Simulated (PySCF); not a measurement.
Proton-shift isomers of CC(=O)CC#N. Isolated molecules, 0 K electronic values unless said otherwise. One relaxed conformer stands for each flexible species; it need not be the lowest. Strings in code marks are SMILES.

These are PBE-D3(BJ)/def2-TZVP // CAM-B3LYP-D3(BJ)/def2-TZVP (PySCF) values and carry that method's errors. All candidates: neutral, multiplicity 1. Excitations are Tamm–Dancoff values on a coarser integration grid. The basis has no diffuse functions, so Rydberg states are missing or too high.

HOMO: -6.42 eV
T1 excitation (TDA): 3.77 eV
HOMO–LUMO gap: 4.12 eV

### Question
Say which member has these values.
A) `CC(=O)CC#N`
B) `C/C(O)=C/C#N`
C) `C=C(O)CC#N`
D) `C/C(O)=C\C#N`

### Answer
A, `CC(=O)CC#N`. The others give `C/C(O)=C/C#N`: -6.20 eV, 3.78 eV, 4.40 eV; `C=C(O)CC#N`: -6.13 eV, 4.38 eV, 5.17 eV; `C/C(O)=C\C#N`: -6.05 eV, 3.72 eV, 4.37 eV
